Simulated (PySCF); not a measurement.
Gas-phase reaction: 4 HF + C₄H₈ (cyclic) = 2 CH₃CHF₂ + 4 H

Method: PySCF energies plus ideal-gas RRHO corrections (1 bar). † marks an energy on the PBE0/def2-TZVP geometry and frequencies; other levels use their own. MP2 and CCSD(T) freeze the core. Open shells (unrestricted): H (multiplicity 2); the rest are closed-shell singlets. B3LYP is the form with VWN-RPA correlation. MP2 isn't extrapolated to the basis-set limit. CCSD(T) isn't extrapolated to the basis-set limit.

| level | ΔH°(298 K), kJ |
|---|---|
| B3LYP/def2-TZVP† | ___ |
| CCSD(T)/def2-SVP† | ___ |
| MP2/def2-SVP† | 790 |
| PBE/def2-SVP | ___ |
| r2SCAN/def2-TZVP† | 825 |
| ωB97M-V/def2-TZVP† | 859 |

Complete the blanks.


- B3LYP/def2-TZVP†, ΔH°(298 K), kJ: 860
- CCSD(T)/def2-SVP†, ΔH°(298 K), kJ: 812
- PBE/def2-SVP, ΔH°(298 K), kJ: 715
